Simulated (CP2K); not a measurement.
## Convergence test for ZnGeO3 (P1, 10 atoms in the cell)

```yaml
crystal:
  lattice:
    - [5.30978, 0.00000, 0.00000]
    - [2.86654, 4.46953, 0.00000]
    - [2.86654, 1.56698, 4.18584]
  atoms:
    - { symbol: Zn, position: [0.27874, 0.28083, 0.29370] }
    - { symbol: Zn, position: [0.76589, 0.81397, 0.75843] }
    - { symbol: Ge, position: [0.46517, 0.50535, 0.51857] }
    - { symbol: Ge, position: [0.99610, 0.97462, 0.02638] }
    - { symbol: O, position: [0.73760, 0.10169, 0.37979] }
    - { symbol: O, position: [0.35917, 0.74037, 0.11225] }
    - { symbol: O, position: [0.12949, 0.37024, 0.72644] }
    - { symbol: O, position: [0.88571, 0.63620, 0.19972] }
    - { symbol: O, position: [0.63365, 0.20731, 0.85381] }
    - { symbol: O, position: [0.24331, 0.86426, 0.62572] }
```

Method: PBEsol, GPW, DZVP-MOLOPT-SR-GTH basis, GTH-PBE potentials (GTH_POTENTIALS) in CP2K 2026.2.

The starting cell comes from a database of computed structures (which also holds hypothetical and non-ambient phases and stackings), without a prior relaxation at this level. Its atoms were displaced at random from the sites of space group no. 161. Values carry the incompleteness of an atom-centred basis. The potentials were made for another functional than the one used. In the base run, with a pressure of about 5 GPa the cell is away from its equilibrium volume at this level. In the base run, forces exceed 1 eV/Å.

Held fixed: REL_CUTOFF = 60 Ry; KPOINTS/SCHEME = MONKHORST-PACK 4 4 4; GAMMA_CENTERED = T; XC_FUNCTIONAL = PBE:PBESOL; Zn/BASIS_SET = DZVP-MOLOPT-SR-GTH-q12; Zn/POTENTIAL = GTH-PBE-q12; Ge/BASIS_SET = DZVP-MOLOPT-SR-GTH-q4; Ge/POTENTIAL = GTH-PBE-q4; O/BASIS_SET = DZVP-MOLOPT-SR-GTH-q6; O/POTENTIAL = GTH-PBE-q6; METHOD = GPW; EPS_DEFAULT = 1e-10; NGRIDS = 5; SCF_GUESS = ATOMIC; EPS_SCF = 1e-07; MAX_SCF = 100; ADDED_MOS = 12; MIXING/METHOD = BROYDEN_MIXING; MIXING/ALPHA = 0.4.

ΔF is the free energy per atom less that of the last row (1200 Ry).

The series runs over CUTOFF = 540 Ry; 600 Ry; 690 Ry; 780 Ry; 900 Ry; 1050 Ry; 1200 Ry.

Question: From which setting on does the largest force stay within 0.01 eV/Å of the last one?

Answer: From CUTOFF = 600 Ry on; the one before it is off by 0.017 eV/Å. The value it settles on is 3.500 eV/Å at this level of theory and with the other settings as held.

```json
[
 {"CUTOFF": "540 Ry", "ΔF (meV/atom)": "-0.15", "pressure (GPa)": "4.52", "largest force (eV/Å)": "3.516", "gap on the mesh (eV)": "1.097"},
 {"CUTOFF": "600 Ry", "ΔF (meV/atom)": "-0.01", "pressure (GPa)": "4.52", "largest force (eV/Å)": "3.498", "gap on the mesh (eV)": "1.097"},
 {"CUTOFF": "690 Ry", "ΔF (meV/atom)": "-0.01", "pressure (GPa)": "4.52", "largest force (eV/Å)": "3.499", "gap on the mesh (eV)": "1.097"},
 {"CUTOFF": "780 Ry", "ΔF (meV/atom)": "-0.01", "pressure (GPa)": "4.52", "largest force (eV/Å)": "3.499", "gap on the mesh (eV)": "1.097"},
 {"CUTOFF": "900 Ry", "ΔF (meV/atom)": "0.00", "pressure (GPa)": "4.52", "largest force (eV/Å)": "3.501", "gap on the mesh (eV)": "1.097"},
 {"CUTOFF": "1050 Ry", "ΔF (meV/atom)": "0.00", "pressure (GPa)": "4.52", "largest force (eV/Å)": "3.499", "gap on the mesh (eV)": "1.097"},
 {"CUTOFF": "1200 Ry", "ΔF (meV/atom)": "0.00", "pressure (GPa)": "4.52", "largest force (eV/Å)": "3.500", "gap on the mesh (eV)": "1.097"}
]
```

The gap is read on the k-point mesh of the run and can differ from the gap over the whole zone at this level.

Left out of this page: 5 runs of the series unsound by tests on forces, stress, charge or solver warnings.
